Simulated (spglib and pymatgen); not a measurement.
```cif
data_Ag4Bi4Cl8S4
_chemical_formula_sum 'Ag4 Bi4 S4 Cl8'
_space_group_name_H-M_alt 'Cmcm'
_space_group_IT_number 63
_space_group_name_Hall '-C 2c 2'
_cell_length_a 4.07054
_cell_length_b 14.17040
_cell_length_c 8.70450
_cell_angle_alpha 90.000
_cell_angle_beta 90.000
_cell_angle_gamma 90.000
loop_
_atom_site_label
_atom_site_type_symbol
_atom_site_symmetry_multiplicity
_atom_site_Wyckoff_symbol
_atom_site_fract_x
_atom_site_fract_y
_atom_site_fract_z
_atom_site_occupancy
Ag1 Ag 4 a 0.00000 0.00000 0.00000 1
Bi1 Bi 4 c 0.00000 0.70895 0.25000 1
S1 S 4 c 0.00000 0.08271 0.25000 1
Cl1 Cl 8 f 0.00000 0.34067 0.06240 1
```

**Question.** Describe the stacking of atomic layers parallel to (100) and the surface mesh of an ideal cut.

**Answer.** Surface mesh 8.704 Å × 14.170 Å, angle 90.0°, area 123.35 Å². The stacking repeats (up to a lateral shift) every 2.035 Å. Layers (atoms within 0.1 Å grouped), per mesh:

| layer | height (Å) | atoms | gap to next (Å) |
|---|---|---|---|
| 1 | 0.00 | Ag2 Bi2 Cl4 S2 | 2.04 |

Structure: Materials Project mp-556094, relaxed with DFT. By spglib and pymatgen, symprec 0.01 Å.
